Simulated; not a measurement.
Worked example: self-consistent single point of MnSi (R3, 8 atoms in the cell) in the unnamed code.

Method of the run: PBE (plane waves, PAW; the unnamed code).

```
CELL_PARAMETERS angstrom
      4.54632     0.00000     0.00000
      0.00000     4.54632     0.00000
      0.00000     0.00000     4.54632
ATOMIC_POSITIONS crystal
  Mn 0.86300 0.63700 0.36300
  Mn 0.36300 0.86300 0.63700
  Mn 0.14335 0.14335 0.14335
  Mn 0.63700 0.36300 0.86300
  Si 0.15500 0.34500 0.65500
  Si 0.65500 0.15500 0.34500
  Si 0.84500 0.84500 0.84500
  Si 0.34500 0.65500 0.15500
```
Moments meant for the start (each program seeds them in its own way; μB, in the order of the atoms Mn Mn Mn Mn Si Si Si Si): 1.0 1.0 1.0 1.0 0.0 0.0 0.0 0.0.

Reference input (self-consistent single point, DFT, PBE, plane waves, default PAW files): basis.ecutwfc = 420 eV; kpoints.mp_grid.grid = 5 5 5; hamiltonian.xc = pbe; hamiltonian.pseudopotentials = {kind: paw} (the program's default PAW files); magnetization.spin_polarized = true; scf.occupations.method = gaussian; scf.occupations.width = 0.1 eV. This run's input differs from it in these lines:

Input for the unnamed code:
```diff
@@ -18,3 +18,3 @@
   mp_grid:
-    grid: [5, 5, 5]
+    grid: [8, 8, 8]
 hamiltonian:
@@ -28,3 +28,3 @@
     method: gaussian
-    width: 0.1
+    width: 0.01
 output:
```

Output (repeated stretches shortened):

```
SCF iter   1: F=—  HF=-18139.984442 eV  |F-HF|=—  |Δ(HF+E_count)|=         —  Δρ=5.15e-2 (↑5.15e-2 ↓4.10e-2)  dr2=5.39e0  dr2_m=1.57e-1  M=3.302 μB ∫|m|=3.636 μB  β_m=0.30  ethr=3.10e-3  ⟨swp⟩=6.3  Hψ=32231  notcnv=0
Mixer restart at iter 1: flushing history
all-band conjugate gradients solve this SCF's bands
preconditioner: auto → Kerker (q_TF=auto, 2.633 Å⁻¹)
spin=Collinear: Kerker preconditioning applied to the charge; magnetization (m = ρ↑ − ρ↓) channel mixes plain (no charge-response kernel on spin).
   [... lines left out ...]
SCF iter  12: F=—  HF=-18142.248583 eV  |F-HF|=—  |Δ(HF+E_count)|=   2.46e-8  Δρ=4.02e-6 (↑4.02e-6 ↓1.62e-6)  dr2=3.05e-8  dr2_m=1.74e-9  M=4.000 μB ∫|m|=4.664 μB  β_m=0.92  ethr=4.09e-10  ⟨swp⟩=2.0  Hψ=11057  notcnv=0  defer=705
SCF iter  13: F=-18142.248583 eV  HF=-18142.248583 eV  |F-HF|=1.23e-8  |Δ(HF+E_count)|=   1.45e-9  Δρ=2.18e-6 (↑1.25e-6 ↓2.18e-6)  dr2=1.36e-8  dr2_m=2.03e-10  M=4.000 μB ∫|m|=4.664 μB  ethr=4.02e-11  ⟨swp⟩=8.4  Hψ=33529  notcnv=0
SCF 1 converged in 13 iterations: F = -18142.248583 eV  dr2 = 1.36e-8
Magnetization: 4.0000 μB (40.0000 up, 36.0000 down)
Absolute magnetization: 4.6645 μB (∫|ρ↑−ρ↓|, with the PAW one-centre terms)
Spin contamination: 0.0742 ħ² per cell (⟨S²⟩ above its minimum at these occupations)
Per-site moments (μB) at R_I (Å): [(1.00449601824022, 0.948478773152081), (1.0044960182402187, 0.948478773152081), (1.0620364027109082, 0.9691048352421099), (1.0044960182402198, 0.948478773152081), (-0.04291607576505298, 0.948478773152081), [...]
Free energy (F): -18142.248583 eV
Internal energy: -18142.248455 eV  (E = F + TS)
E sigma→0 (E₀):  -18142.248519 eV
Entropy (-TS):   -0.000128 eV (-0.016 meV/atom)
Fermi energy:    15.731457 eV
--- Forces (eV/Å), atoms counted from 1 ---
  atom   1  Mn     0.12858066    -0.05805711     0.10959878
   [... lines left out ...]
  atom   8  Si     0.01634147     0.10184269     0.01776556
--- Stress (GPa, compression-positive) ---
       -4.162308      -0.085880      -0.085879
       -0.085879      -4.162308      -0.085880
       -0.085880      -0.085879      -4.162308
  P = ⅓ Tr σ = -4.1623 GPa (-41.623 kbar)
  The stress holds the Pulay correction. Without it, at fixed plane waves, as pw.x and ABINIT print it: P = -4.2074 GPa
```

The run converged in 13 iterations. Against the reference run the free energy goes up by 1.9 meV/atom, the pressure moves little (-4.26 to -4.16 GPa), the largest force goes from 0.814 to 0.831 eV/Å and the size of the net moment hardly changes (0.49 to 0.50 μB/atom).

The starting cell has typed, rounded lattice constants, without a prior relaxation at this level. Its lattice was rescaled by up to half a per cent. One atom was moved a little off its site on purpose. The magnetic order is the one reached from the typed start; others were not searched systematically. With a pressure of about -4 GPa the cell is away from its equilibrium volume at this level. The unnamed code's pressure includes its estimate of the finite-basis (Pulay) stress.

Cost on one core of a shared machine: roughly 2 min.
